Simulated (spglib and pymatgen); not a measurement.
Total pair distribution g(r) of the ideal crystal, all pairs weighted alike, broadened by a Gaussian of σ = 0.08 Å:

```
r (Å) | g(r)
      1.6 |  0.00
      1.7 |  0.01
      1.8 | ### 0.28
      1.9 | ################ 1.70
      2.0 | ############################## 3.09
      2.1 | ################# 1.77
      2.2 | #### 0.38
      2.3 | ## 0.24
      2.4 | ##### 0.54
      2.5 | ##### 0.48
      2.6 | ####### 0.70
      2.7 | ################ 1.69
      2.8 | ##################### 2.12
      2.9 | ###################### 2.27
      3.0 | ############### 1.60
      3.1 | ###### 0.64
      3.2 | #### 0.42
      3.3 | ###### 0.59
      3.4 | ####### 0.76
      3.5 | #### 0.45
      3.6 | ## 0.22
      3.7 | #### 0.41
      3.8 | ######### 0.90
      3.9 | ################ 1.64
      4.0 | ################## 1.85
      4.1 | ######### 0.97
      4.2 | ###### 0.63
      4.3 | ########### 1.09
      4.4 | ############### 1.55
      4.5 | ############# 1.32
      4.6 | ######### 0.89
      4.7 | ######## 0.83
      4.8 | ######## 0.81
      4.9 | ########### 1.12
      5.0 | ########## 1.06
      5.1 | ######### 0.96
      5.2 | ######### 0.97
      5.3 | ######### 0.95
      5.4 | ########## 1.00
      5.5 | ############ 1.25
      5.6 | ############## 1.48
      5.7 | ########## 1.01
      5.8 | ###### 0.62
      5.9 | ###### 0.65
      6.0 | ####### 0.76
```

Question: Pick the candidate that matches the pair distribution.
A) KEuNb2O6, Pmn2₁ (No. 31), a = 8.1088 Å, b = 5.7846 Å, c = 5.7082 Å, α = β = γ = 90.00°
B) K2YNb5O15, Cmmm (No. 65), a = 10.4743 Å, b = 15.4958 Å, c = 3.9751 Å, α = β = γ = 90.00°
C) K4BaNb5O15, C2/m (No. 12), a = 17.3020 Å, b = 5.7654 Å, c = 7.0669 Å, α = γ = 90.00°, β = 105.79°
D) KYP2O7, Cmcm (No. 63), a = 5.7268 Å, b = 9.1883 Å, c = 12.1371 Å, α = β = γ = 90.00°

Answer: B, K2YNb5O15, Cmmm (No. 65), a = 10.4743 Å, b = 15.4958 Å, c = 3.9751 Å, α = β = γ = 90.00°

Other candidates: KYP2O7, DFT-relaxed, Materials Project mp-561141; KEuNb2O6, DFT-relaxed, Materials Project mp-1523241; K4BaNb5O15, DFT-relaxed, Materials Project mp-1224039.

Structure: Materials Project mp-558325, relaxed with DFT. Analysis: spglib and pymatgen, 0.01 Å.
